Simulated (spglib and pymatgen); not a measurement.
Er₃CoSi₃: monoclinic, a = 10.3341 Å, b = 4.1187 Å, c = 13.2950 Å, α = 90.00°, β = 111.12°, γ = 90.00°.

### Question
Give the spacings of the planes (3 -1 0) and (-1 1 3) and the angle between them.

### Answer
d(3 -1 0) = 2.534 Å, d(-1 1 3) = 3.013 Å, angle between normals 119.3°; both lie in the zone [-3 -9 2].

### Question
Give the spacings of the planes (-1 3 1) and (-1 1 1) and the angle between them.

### Answer
d(-1 3 1) = 1.359 Å, d(-1 1 1) = 3.775 Å, angle between normals 15.3°; both lie in the zone [101].

### Question
Compute d for (2 3 -2) and (3 -1 1) and their interplanar angle.

### Answer
d(2 3 -2) = 1.318 Å, d(3 -1 1) = 2.355 Å, angle between normals 115.2°; both lie in the zone [1 -8 -11].

The structure is the DFT-relaxed one (GGA, GGA+U or r2SCAN) of Materials Project entry mp-568196. By spglib and pymatgen, symprec 0.01 Å.
